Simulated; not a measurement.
Job for disilene anion (H4Si2), SMILES [SiH2]=[SiH2] (connectivity only; charge and spin as stated), charge -1, multiplicity 2, PBE/def2-TZVPD. Geometry optimised at PBE-D3(BJ)/def2-TZVPD. The spin state was assumed, not searched.

Input for the program:
```yaml
crystal:
  periodic: [false, false, false]
  atoms:
    - {symbol: Si, position_ang: [-1.15953662, 0.14621713, -0.00000000]}
    - {symbol: Si, position_ang: [1.15953662, -0.14621713, 0.00000000]}
    - {symbol: H, position_ang: [-1.67224578, -0.70970955, -1.16479890]}
    - {symbol: H, position_ang: [-1.67224578, -0.70970954, 1.16479892]}
    - {symbol: H, position_ang: [1.67224578, 0.70970955, 1.16479890]}
    - {symbol: H, position_ang: [1.67224578, 0.70970954, -1.16479892]}
basis:
  gaussian:
    orbitals: def2-TZVPD
hamiltonian:
  xc: {name: PBE}
total_charge: -1
magnetization: {spin_polarized: true, initial_magnetization: 1}
```

It prints:

```
WARN dft: RAYON_NUM_THREADS=1 ignored (pool sized by the plan → 1); use --threads N
Functional definition: PBE
integrals: 0.04 GiB planned
754 factors; their error is unknown
mean field: 0.40 GiB planned
mean field evaluation 1: about -15811.0011 eV, gradient 9.9e0 eV
mean field evaluation 2: about -15811.4195 eV, gradient 6.9e0 eV
mean field evaluation 4: about -15811.8293 eV, gradient 5.5e-1 eV
mean field evaluation 8: about -15811.8200 eV, gradient 9.1e-3 eV
mean field -15811.81999812 eV, -581.0736672944 hartree, gradient 4.5e-5 eV, S^2 0.758032; 0 other end points of the search recorded, 0 dependent functions left out
reference -15811.82004539 eV, -581.0736690314 hartree; 17, 16 occupied and 105, 106 virtual orbitals, 754 factors
Total energy: -15811.82004539 eV, -581.0736690314 hartree
```

Self-consistency was reached.
